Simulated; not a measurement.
## Short convergence ladders for Nb2O5 (Cm, 7 atoms in the cell)

```yaml
crystal:
  lattice:
    - [6.47123, -1.91976, 0.00000]
    - [6.47123, 1.91976, 0.00000]
    - [-0.05855, 0.00000, 3.99810]
  atoms:
    - { symbol: Nb, position: [0.85354, 0.85354, 0.94445] }
    - { symbol: Nb, position: [0.14652, 0.14652, 0.06806] }
    - { symbol: O, position: [0.85096, 0.85096, 0.48437] }
    - { symbol: O, position: [0.14904, 0.14904, 0.51563] }
    - { symbol: O, position: [0.00000, 0.00000, 0.00000] }
    - { symbol: O, position: [0.68510, 0.68510, 0.00543] }
    - { symbol: O, position: [0.31490, 0.31490, 0.99457] }
```

Base method: LDA (PW92), default PAW files made with PBE (plane waves).

Base settings: basis.ecutwfc = 420 eV; kpoints.mp_grid.grid = 4 4 3; hamiltonian.xc = lda; hamiltonian.pseudopotentials = {kind: paw} (the program's default PAW files); scf.occupations.method = fixed.

The count of work is k-points × plane waves × bands × iterations; it is no time. Core times come from one kind of shared machine, to one figure; runs under 30 s give none.

**The cutoff for other potential files**

Level: DFT, LDA (PW92), plane waves, harder PAW files (source: dft) made with PBE.

In this ladder: hamiltonian.pseudopotentials = {kind: paw, source: dft}.

The second cell is the first with its lattice scaled by 0.98.

The mesh stays at the base's, so the ladder's end is converged at best in this setting alone.

The first pressure column holds the program's estimate of the finite-basis (Pulay) stress, which hides part of the cutoff error; the other is without it.

Only quantities that move along the ladder and can be compared are tabulated; the gap is left out on so coarse a mesh.

```csv
basis.ecutwfc,free energy less the last step's (meV/atom),energy of the compressed cell less the first (meV/atom),pressure (GPa),pressure without the Pulay estimate (GPa),largest difference of a force vector from the last step's (eV/Å),count of work / last
420 eV,1536.37,-11.34,-7.95,-73.25,0.218,0.11
510 eV,438.60,-13.70,-8.35,-32.87,0.022,0.13
650 eV,49.40,-13.47,-8.66,-12.73,0.006,0.19
790 eV,3.67,-13.17,-8.64,-9.06,0.001,0.25
930 eV,0.67,-13.17,-8.64,-8.65,0.000,0.35
1115 eV,0.50,-13.17,-8.64,-8.65,0.000,0.46
1395 eV,0.23,-13.17,-8.64,-8.65,0.000,0.65
1860 eV,0.00,-13.17,-8.64,-8.64,0.000,1.0
```

Coarsest basis.ecutwfc that holds the energy of the compressed cell less the first within 1 meV/atom of the last step, with all finer ones: 510 eV, at 0.13 of the last step's count of work; the step before is off by 1.8 meV/atom.

Coarsest basis.ecutwfc that holds the pressure without the Pulay estimate within 0.1 GPa of the last step, with all finer ones: 930 eV, at 0.35 of the last step's count of work; the step before is off by 0.42 GPa.

Coarsest basis.ecutwfc that holds the free energy within 2 meV/atom of the last step, with all finer ones: 930 eV, at 0.35 of the last step's count of work; the step before is off by 3.7 meV/atom.

The energy difference between the two cells stays within 1 meV/atom of the last step's from 510 eV on, the total only from 930 eV on: much of the error is common to both cells and cancels.

At the lowest cutoff the pressure without the Pulay estimate lies 64.6 GPa under the last step's, the usual sign of Pulay stress in an incomplete plane-wave basis.

**The density cutoff**

The mesh stays at the base's, so the ladder's end is converged at best in this setting alone.

Only quantities that move along the ladder and can be compared are tabulated; the gap is left out on so coarse a mesh.

| basis.ecutrho_ratio | free energy less the last step's (meV/atom) | pressure (GPa) | largest difference of a force vector from the last step's (eV/Å) |
|---|---|---|---|
| 2 | -3.43 | -8.21 | 0.011 |
| 3 | 0.13 | -8.75 | 0.001 |
| 4 | 0.00 | -8.73 | 0.000 |
| 5 | 0.00 | -8.73 | 0.000 |
| 6 | 0.00 | -8.73 | 0.000 |
| 8 | 0.00 | -8.73 | 0.000 |
| 10 | 0.00 | -8.73 | 0.000 |
| 12 | 0.00 | -8.73 | 0.000 |
| 16 | 0.00 | -8.73 | 0.000 |

Coarsest basis.ecutrho_ratio that holds the free energy within 2 meV/atom of the last step, with all finer ones: 3; the step before is off by 3.4 meV/atom.

Coarsest basis.ecutrho_ratio that holds the forces within 0.01 eV/Å of the last step, with all finer ones: 3; the step before is off by 0.011 eV/Å.

Coarsest basis.ecutrho_ratio that holds the pressure within 0.1 GPa of the last step, with all finer ones: 3; the step before is off by 0.52 GPa.

**The relaxed cell against the cutoff**

On Nb2O5 (C2/m, 7 atoms in the cell): atoms on their sites.

In this ladder: relax = cell and atoms.

The mesh stays at the base's, so the ladder's end is converged at best in this setting alone.

Only quantities that move along the ladder and can be compared are tabulated; the gap is left out on so coarse a mesh.

```csv
basis.ecutwfc,relaxed volume (Å³/atom),relaxation steps,core time / last (rough)
210 eV,13.792,48,0.8
250 eV,13.273,54,1
295 eV,13.501,22,0.6
355 eV,13.583,17,0.6
420 eV,13.578,12,0.5
505 eV,13.578,9,0.5
630 eV,13.578,9,0.7
840 eV,13.577,9,1
```

Coarsest basis.ecutwfc that holds the relaxed volume within 0.027 Å³/atom of the last step, with all finer ones: 355 eV; the step before is off by 0.077 Å³/atom.

At the lowest cutoff the cell relaxes to a volume 1.6 % larger than at the highest. The program relaxes on a stress corrected for the finite basis.

On the base run: the starting cell comes from a database of computed structures (which also holds hypothetical and non-ambient phases and stackings), without a prior relaxation at this level. Its lattice was rescaled by up to half a per cent. One atom was moved a little off its site on purpose. In the base run, forces exceed 1 eV/Å.

Keys are those of the program.
